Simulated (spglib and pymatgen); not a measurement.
# Na₃SiSnBO₇ in P2₁/m

Space group P2₁/m (No. 11); a = 5.3744 Å, b = 6.7617 Å, c = 9.1174 Å, α = 90.00°, β = 91.94°, γ = 90.00°

```csv
atom,site,symmetry,x,y,z
Na,2e,m,0.2389,0.2500,0.0808
Na,4f,1,0.7455,0.0063,0.2475
Si,2e,m,0.2807,0.2500,0.4255
Sn,2e,m,0.2166,0.7500,0.3402
B,2e,m,0.2753,0.7500,0.0616
O,2e,m,0.6844,0.2500,0.0828
O,2e,m,0.0389,0.7500,0.1249
O,2e,m,0.4720,0.7500,0.1710
O,4f,1,0.2061,0.0590,0.3214
O,2e,m,0.5859,0.2500,0.4624
O,2e,m,0.1379,0.2500,0.5815
```

Question: Decompose the zone-centre vibrations into irreducible representations and say which are IR or Raman active.

Answer: Point group 2/m, 26 atoms in the primitive cell, 78 modes. Γ = 24Ag + 15Bg + 15Au + 24Bu. Acoustic: Au + 2Bu. IR active: 14Au + 22Bu. Raman active: 24Ag + 15Bg. Silent: none. (Labels as in phonopy's character tables, standard setting.)

Question: State what symmetry allows for the dielectric, piezoelectric and elastic tensors.

Answer: 
| Quantity | Value |
|---|---|
| Point group | 2/m |
| Centre of inversion | yes |
| Chiral (Sohncke) group | no |
| Spontaneous polarisation | forbidden |
| Dielectric tensor | 4 independent; non-zero ε11, ε22, ε33, ε13 |
| Piezoelectric tensor | all zero |
| Elastic tensor | 13 independent; non-zero C11, C12, C13, C15, C22, C23, C25, C33, C35, C44, C46, C55, C66 |

(Cartesian frame: b along y, a along x; Voigt indices.)

The structure is the DFT-relaxed one (GGA, GGA+U or r2SCAN) of Materials Project entry mp-772986. Analysis: spglib and pymatgen, 0.01 Å.
